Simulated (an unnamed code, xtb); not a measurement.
Diatomic AlF+, multiplicity 2 (lowest of 2S+1 = 2, 4 at CCSD(T)/def2-TZVPP on PBE0 minima; our sources give no spin for the ground state, which may be another).

Seven points along R, fitted to fifth degree in 1/R; most abundant isotopes. In def2 and cc sets the state is the lowest found near the PBE0 minimum, followed along R.

Frozen-core correlation. CBS: X⁻³ extrapolation of the correlation energy, Hartree–Fock from the larger set.

Programs: unnamed code (Gaussian basis) for Hartree–Fock, density functionals and correlated methods; xtb for the GFN methods. Each number belongs to the level named beside it. The GFN methods have no spin term and hold the electronic entropy of 300 K.

Question: What bond length and harmonic frequency does GFN1-xTB give?

Answer: r_e = 1.613 Å, ω_e = 732 cm⁻¹.

Question: What bond length and harmonic frequency does B2PLYP/def2-TZVPP give?

Answer: r_e = 1.606 Å, ω_e = 931 cm⁻¹.

Question: What bond length and harmonic frequency does CCSD(T)/CBS(aug-cc-pV(T+d)Z, aug-cc-pV(Q+d)Z) give?

Answer: r_e = 1.600 Å, ω_e = 958 cm⁻¹.

The unnamed code is a quantum-chemistry and plane-wave program.
